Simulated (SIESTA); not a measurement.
A self-consistent single point of AlN (F-43m, 2 atoms in the cell) with SIESTA.

Level of theory: SIESTA 5.4.2 with GGA PBEsol, numerical atomic orbitals DZP, PseudoDojo PBEsol standard norm-conserving potentials (rewritten from UPF to PSML).

```
AlN
1.0
    0.00000     2.19000     2.19000
    2.19000     0.00000     2.19000
    2.19000     2.19000     0.00000
Al N
1 1
Direct
  0.00000   0.00000   0.00000
  0.25000   0.25000   0.25000
```

Reference input (self-consistent single point, DFT, GGA PBE, numerical atomic orbitals DZP, PseudoDojo PBE standard norm-conserving potentials (rewritten from UPF to PSML)): XC.functional = GGA; XC.authors = PBE; potentials = PseudoDojo PBE standard; PAO.BasisSize = DZP; PAO.EnergyShift = 0.01 Ry; MeshCutoff = 300 Ry; kgrid.MonkhorstPack = 10 10 10; OccupationFunction = FD; ElectronicTemperature = 0.01 eV; MaxSCFIterations = 150; SCF.Mixer.Method = Broyden; SCF.Mixer.Weight = 0.25. This run's input differs from it in these lines:

```diff
@@ -1,2 +1,2 @@
-# files in the folder: Al.psml N.psml (PseudoDojo PBE standard)
+# files in the folder: Al.psml N.psml (PseudoDojo PBEsol standard)
 SystemName  AlN
@@ -23,3 +23,3 @@
 XC.functional                GGA
-XC.authors                   PBE
+XC.authors                   PBEsol
 PAO.BasisSize                DZP
```

Output, abridged:

```
        iscf     Eharris(eV)        E_KS(eV)     FreeEng(eV)     dDmax    Ef(eV) dHmax(eV)
   scf:    1     -338.691277     -345.043449     -345.043449  1.603347 -5.926805  7.319799
   scf:    2     -347.780175     -346.666089     -346.666089  0.064678 -5.079391  2.481495
   scf:    3     -346.940864     -346.870892     -346.870892  0.034708 -4.662045  0.068432
   scf:    4     -346.871745     -346.871351     -346.871351  0.007923 -4.650915  0.042017
   scf:    5     -346.871600     -346.871476     -346.871476  0.007818 -6.882087  0.001346
   [... 2 lines left out ...]
   scf:    8     -346.871477     -346.871477     -346.871477  0.000013 -6.882096  0.000426
   scf:    9     -346.871477     -346.871477     -346.871477  0.000010 -6.882141  0.000325
   scf:   10     -346.871477     -346.871477     -346.871477  0.000013 -6.882178  0.000205
   scf:   11     -346.871477     -346.871477     -346.871477  0.000009 -6.882206  0.000154
SCF Convergence by DM+H criterion
max |DM_out - DM_in|         :     0.0000093825
max |H_out - H_in|      (eV) :     0.0001540801
SCF cycle converged after 11 iterations

Using DM_out to compute the final energy and forces

siesta: E_KS(eV) =             -346.8715

siesta: E_KS - E_eggbox =      -346.8715

siesta: Atomic forces (eV/Ang):
     1   -0.000060   -0.000060   -0.000060
     2    0.000060    0.000060    0.000060
   Tot   -0.000000   -0.000000   -0.000000
   Max    0.000060
   Res    0.000060    sqrt( Sum f_i^2 / 3N )
   Max    0.000060    constrained

Stress tensor Voigt[x,y,z,yz,xz,xy] (kbar):      -16.76      -16.76      -16.76       -0.02       -0.02       -0.02
(Free)E + p*V (eV/cell)     -346.6517
Target enthalpy (eV/cell)     -346.8715

siesta: Program's energy decomposition (eV):
siesta: FreeEng =      -346.871477

   [... lines left out ...]
siesta: Cell volume =         21.006918 Ang**3
siesta:          16.76355449         16.75857380  kBar
   [... lines left out ...]
               2s      2s      2py     2pz     2px     2py     2pz     2px
               3Pdxy   3Pdyz   3Pdz2   3Pdxz   3Pdx2-y2
   2  5.074   1.285   0.158   0.804   0.804   0.804   0.401   0.401   0.401
              0.003   0.003   0.003   0.003   0.003

mulliken: Qtot =        8.000

Mulliken Atomic Populations:
Atom #   charge [q] valence [e]  Species
     1     0.073864    2.926136  Al
     2    -0.073864    5.073864  N
 Total    -0.000000
```

The run converged in 11 iterations. Against the reference run the pressure goes from 4.77 to 1.68 GPa and the gap on the mesh goes from 3.296 to 3.178 eV.

The starting cell has typed, rounded lattice constants, without a prior relaxation at this level. Values carry the incompleteness of an atom-centred basis.

Cost on one core of a shared machine: roughly 40 s.
